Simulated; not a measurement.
Unnamed-code run on BP (F-43m, 2 atoms in the cell): self-consistent single point.

Computed with HSE06 (plane waves, PAW; the unnamed code).

```yaml
crystal:
  lattice:
    - [0.00000, 2.22755, 2.22755]
    - [2.22755, 0.00000, 2.22755]
    - [2.22755, 2.22755, 0.00000]
  atoms:
    - { symbol: B, position: [0.00000, 0.00000, 0.00000] }
    - { symbol: P, position: [0.25000, 0.25000, 0.25000] }
```

Reference input (self-consistent single point, DFT, HSE06, plane waves, default PAW files): basis.ecutwfc = 420 eV; kpoints.mp_grid.grid = 7 7 7; hamiltonian.xc = hse06; hamiltonian.pseudopotentials = {kind: paw}, with the files named one by one; scf.occupations.method = fixed. This run's input differs from it in these lines:

Input for the unnamed code:
```diff
@@ -10,3 +10,3 @@
 basis:
-  ecutwfc: 420.0
+  ecutwfc: 295.0
 kpoints:
```

Output, abridged:

```
   [... inner SCF lines left out ...]
SCF 1 stopped early in 2 iterations: F = -912.289086 eV  dr2 = 1.22e-4
Functional: x = pbe(κ = 0.804, μ = 0.2195149727645171) + 0.25 (exact − pbe) at short range (hse, ω = 0.20786987370883472 Å⁻¹), c = pbe(β = 0.06672455060314922); HSE06 as pw.x's `hse` composes it (authors' and Libxc's form: `xc: wpbeh`)
Exchange kernel: α = 0.2500, screened, ω = 0.2079 Å⁻¹, Wigner–Seitz truncation, v(0) = 1045.9918 eV·Å³, q-mesh 7×7×7, nearest image of the exchange supercell L = 22.05 Å, pair-density grid 12×12×12, without the augmentation charges, whose exchange [...]
SCF 2 stopped early in 5 iterations: F = -913.004274 eV  dr2 = 1.04e-6
hybrid outer 1: dexx = +2.239e-3 eV, tail = 6.35e-6 eV
Exchange kernel: α = 0.2500, screened, ω = 0.2079 Å⁻¹, Wigner–Seitz truncation, v(0) = 1045.9918 eV·Å³, q-mesh 7×7×7, nearest image of the exchange supercell L = 22.05 Å, pair-density grid 12×12×12, without the augmentation charges, whose exchange [...]
SCF 3 converged in 2 iterations: F = -913.004282 eV  dr2 = 9.32e-9
hybrid outer 2: dexx = +6.274e-8 eV, tail = 2.11e-8 eV, Δε = 2.51e-3 eV (about 1.67e-4 eV left of the loop's levels)
hybrid SCF converged: 2 outer / 7 inner (+2 warm-up), last move |dexx| = 6.27e-8 eV, tail = 2.11e-8 eV
Stability not checked (fock_operator)
Free energy (F): -913.004282 eV
Frozen-core exchange: fock
Internal energy: -913.004282 eV  (E = F + TS)
E sigma→0 (E₀):  -913.004282 eV
Fermi energy:    9.635110 eV
--- Forces (eV/Å), atoms counted from 1 ---
  atom   1  B      0.00000000    -0.00000000     0.00000000
  atom   2  P     -0.00000000     0.00000000     0.00000000
--- Stress (GPa, compression-positive) ---
        8.726323      -0.000000      -0.000000
       -0.000000       8.726323       0.000000
       -0.000000       0.000000       8.726323
  P = ⅓ Tr σ = 8.7263 GPa (87.263 kbar)
  The stress holds the Pulay correction. Without it, at fixed plane waves, as pw.x and ABINIT print it: P = 5.1126 GPa
```

The run converged, with 9 iterations in all over 3 SCF loops. Against the reference run the free energy rises by 47.5 meV/atom, the pressure hardly changes (8.79 to 8.73 GPa) and the gap on the mesh hardly changes (1.882 to 1.878 eV).

The starting cell comes from a database of computed structures (which also holds hypothetical and non-ambient phases and stackings), without a prior relaxation at this level. Its lattice was rescaled by a random factor within 2.5 % of one. The unnamed code's pressure includes its estimate of the finite-basis (Pulay) stress. Without the estimate this run gives 5.11 GPa. The cutoff lies below the one recommended for these files.
